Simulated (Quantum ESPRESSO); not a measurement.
Habitual settings against a tight run: LaAlH₆ (P1, 8 atoms in the cell)

Self-consistent single point.

```yaml
crystal:
  lattice:
    - [3.25800, 1.88101, 2.09713]
    - [-3.25800, 1.88101, 2.09713]
    - [0.00000, -3.76201, 2.09713]
  atoms:
    - { symbol: La, position: [0.50633, 0.50148, 0.50287] }
    - { symbol: Al, position: [0.00315, 0.99791, 0.00273] }
    - { symbol: H, position: [0.93308, 0.28982, 0.28081] }
    - { symbol: H, position: [0.05522, 0.71252, 0.70228] }
    - { symbol: H, position: [0.29603, 0.94128, 0.29439] }
    - { symbol: H, position: [0.70581, 0.06251, 0.71961] }
    - { symbol: H, position: [0.29589, 0.28854, 0.94376] }
    - { symbol: H, position: [0.70449, 0.70593, 0.05356] }
```

Level of theory: PBEsol, GBRV 1.5 ultrasoft (PBESOL) pseudopotentials (plane waves; Quantum ESPRESSO).

Base settings: ecutwfc = 40 Ry; ecutrho = 200 Ry; occupations = fixed; potentials = {La: la_pbesol_v1.uspp.F.UPF, Al: al_pbesol_v1.uspp.F.UPF, H: h_pbesol_v1.4.uspp.F.UPF}; K_POINTS = automatic 8 8 8 0 0 0; nbnd = 16; conv_thr = 1e-11 Ry.

Tight run (finer mesh or higher cutoff; not a proven limit): ecutwfc: 40 Ry → 56 Ry; ecutrho: 200 Ry → 280 Ry; conv_thr: 1e-11 Ry → 7.3e-11 Ry; K_POINTS: automatic 8 8 8 0 0 0 → automatic 11 11 11 0 0 0. It gave top of the valence band (on the code's own zero) 5.43 eV; gap on the k-point mesh 2.31 eV; pressure -0.99 GPa; largest force (vector length) 0.431 eV/Å.

Quick runs, as changes from the base:
- A: the base itself
- B: occupations: fixed → smearing; nbnd: 16 → default; K_POINTS: automatic 8 8 8 0 0 0 → automatic 4 4 4 1 1 1; smearing: default → methfessel-paxton; degauss: default → 0.0147 Ry
- C: ecutwfc: 40 Ry → 20 Ry; ecutrho: 200 Ry → 100 Ry; pseudopotentials: {La: la_pbesol_v1.uspp.F.UPF, Al: al_pbesol_v1.uspp.F.UPF, H: h_pbesol_v1.4.uspp.F.UPF} → {La: la_lda_v1.uspp.F.UPF, Al: al_lda_v1.uspp.F.UPF, H: h_lda_v1.4.uspp.F.UPF} [LDA (PZ)]
- D: ecutwfc: 40 Ry → 24 Ry; ecutrho: 200 Ry → 120 Ry; pseudopotentials: {La: la_pbesol_v1.uspp.F.UPF, Al: al_pbesol_v1.uspp.F.UPF, H: h_pbesol_v1.4.uspp.F.UPF} → {La: la_lda_v1.uspp.F.UPF, Al: al_lda_v1.uspp.F.UPF, H: h_lda_v1.4.uspp.F.UPF}; K_POINTS: automatic 8 8 8 0 0 0 → automatic 1 1 1 1 1 1 [LDA (PZ)]
- E: ecutwfc: 40 Ry → 20 Ry; ecutrho: 200 Ry → 100 Ry; pseudopotentials: {La: la_pbesol_v1.uspp.F.UPF, Al: al_pbesol_v1.uspp.F.UPF, H: h_pbesol_v1.4.uspp.F.UPF} → {La: la_lda_v1.uspp.F.UPF, Al: al_lda_v1.uspp.F.UPF, H: h_lda_v1.4.uspp.F.UPF}; K_POINTS: automatic 8 8 8 0 0 0 → automatic 2 2 2 0 0 0 [LDA (PZ)]
- F: ecutwfc: 40 Ry → 32 Ry; ecutrho: 200 Ry → 160 Ry; occupations: fixed → smearing; nbnd: 16 → default; conv_thr: 1e-11 Ry → 7.3e-05 Ry; pseudopotentials: {La: la_pbesol_v1.uspp.F.UPF, Al: al_pbesol_v1.uspp.F.UPF, H: h_pbesol_v1.4.uspp.F.UPF} → {La: la_lda_v1.uspp.F.UPF, Al: al_lda_v1.uspp.F.UPF, H: h_lda_v1.4.uspp.F.UPF}; K_POINTS: automatic 8 8 8 0 0 0 → automatic 6 6 6 0 0 0; smearing: default → methfessel-paxton; and 1 further keys [LDA (PZ)]

Dashes: time of D, E, under 30 s; pressure of F, not trusted under this conv_thr with d or f elements.

Gaps are read on each run's own mesh, which may miss the band edges.

† marks runs with another functional, U, potentials or spin treatment: their distance from the tight run is not a convergence error alone.

The count of work is k-points × plane waves × bands × iterations; it is no time. Core times come from one kind of shared machine and are given to one figure; runs under 30 s give none.

The starting cell comes from a database of computed structures (which also holds hypothetical and non-ambient phases and stackings), without a prior relaxation at this level. Its atoms were displaced at random from the sites of space group no. 166.

| run | pressure less tight (GPa) | largest miss in a force vector (eV/Å) | gap on the mesh less tight (eV) | count of work / tight | core time / tight (rough) |
|---|---|---|---|---|---|
| A | 0.00 | 0.000 | -0.042 | 0.24 | 0.2 |
| B | -0.02 | 0.004 | 0.640 | 0.028 | 0.06 |
| C† | -2.63 | 0.014 | -0.141 | 0.085 | 0.1 |
| D† | -4.74 | 0.767 | 1.581 | 0.00042 | – |
| E† | -1.02 | 0.165 | -0.196 | 0.0031 | – |
| F† | – | 0.005 | -0.139 | 0.032 | 0.05 |

The base run finds a smaller gap than the tight one, whose mesh may miss a band edge.

Among the runs at the tight run's level, the energy misses run from 0.1 to 0.5 meV/atom.

Left out of this page: 1 run of the series outside the window shown, repeating another row's setting, or not comparable.
